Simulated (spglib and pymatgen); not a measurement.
Space group C2/c (No. 15); a = 9.7346 Å, b = 8.8614 Å, c = 4.9672 Å, α = 90.00°, β = 108.27°, γ = 90.00°

```
atom  site  symmetry       x       y       z
----  ----  --------  ------  ------  ------
Zn      4e         2  0.0000  0.1170  0.7500
P       8f         1  0.2868  0.0898  0.2592
O       8f         1  0.3503  0.2427  0.3091
O       8f         1  0.1253  0.0734  0.1588
O       8f         1  0.3516  0.0064  0.0407
```

Problem. Which lines does a powder of this crystal give with Cu Kα1 radiation (λ = 1.54056 Å)?

Solution. Simulated powder pattern, Cu Kα1, λ = 1.54056 Å (kinematic, ideal powder, no thermal factors, no anomalous dispersion; the 30 strongest lines at most, above 1 %, up to 2θ = 90°):

| 2θ (°) | I/Imax (%) | hkl |
|---|---|---|
| 13.83 | 54 | (110) |
| 20.02 | 24 | (020) |
| 20.82 | 50 | (-1 1 1) |
| 25.76 | 40 | (111) |
| 30.14 | 100 | (-2 2 1) |
| 30.70 | 49 | (310) |
| 31.78 | 13 | (130) |
| 35.53 | 11 | (-1 3 1) |
| 37.20 | 34 | (221) |
| 37.65 | 4.8 | (-1 1 2) |
| 38.13 | 27 | (002) |
| 42.53 | 14 | (-3 3 1) |
| 42.92 | 7.2 | (-4 2 1) |
| 43.66 | 15 | (112) |
| 45.18 | 4.6 | (041) |
| 45.36 | 4.9 | (240) |
| 45.49 | 9.6 | (-4 0 2) |
| 46.89 | 6.4 | (-2 4 1) |
| 47.96 | 11 | (-5 1 1) |
| 51.09 | 8.1 | (-3 3 2) |
| 52.53 | 7.3 | (150) |
| 56.72 | 8.8 | (-5 3 1) |
| 56.99 | 11 | (042) |
| 57.04 | 5.3 | (312) |
| 57.59 | 13 | (440) |
| 59.58 | 16 | (-2 2 3) |
| 62.66 | 4.6 | (-4 4 2) |
| 67.78 | 11 | (531) |
| 70.73 | 8.4 | (-7 1 2) |
| 75.96 | 5.5 | (062) |

The structure is the DFT-relaxed one (GGA, GGA+U or r2SCAN) of Materials Project entry mp-8230. (spglib and pymatgen; tolerance 0.01 Å.)
